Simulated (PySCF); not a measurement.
Gas-phase reaction: InCl₃.NH₃ + H₂ = InH₂Cl + NH₃ + Cl₂

Energies from PySCF, thermal terms from the rigid-rotor harmonic-oscillator model, ideal gas at 1 bar. † marks an energy on the PBE0/def2-TZVP geometry and frequencies; other levels use their own. MP2 freezes the core. All species are closed-shell singlets. B3LYP is the form with VWN-RPA correlation. In: scalar-relativistic def2 core potential, no spin-orbit coupling. Adducts (InCl₃.NH₃) have no counterpoise correction, and HF, PBE, BLYP, B3LYP and PBE0 lack dispersion. InCl₃.NH₃, InH₂Cl: computed as isolated molecules; such fragments, hydroxides, amides, oligomers or adducts are transient or little studied in the gas. MP2 isn't extrapolated to the basis-set limit; its ΔH°(298 K) is 554.0 kJ in def2-SVP and 514.3 kJ in def2-TZVPP. The harmonic model lacks anharmonicity and excited electronic states, which grow with temperature; levels with a mode under 35 cm⁻¹ are left out. Soft modes under 120 cm⁻¹ make the harmonic entropy rough for InCl₃.NH₃.

```csv
level,"ΔE electronic, kJ","ΔH°(298 K), kJ","ΔS°(298 K), J/K","ΔG°(1000 K), kJ"
B3LYP/def2-TZVP†,461,449,153,307
BLYP/def2-TZVP†,438,426,153,284
MP2/def2-TZVPP†,526,514,153,373
PBE/def2-SVP,496,484,153,341
PBE/def2-TZVP†,455,443,153,302
r2SCAN/def2-TZVP†,500,488,153,347
LDA/def2-TZVP†,478,466,153,324
ωB97M-V/def2-TZVP†,492,481,153,339
```
ΔH° is lowest at BLYP/def2-TZVP† and highest at MP2/def2-TZVPP†. No reference value is set beside these.
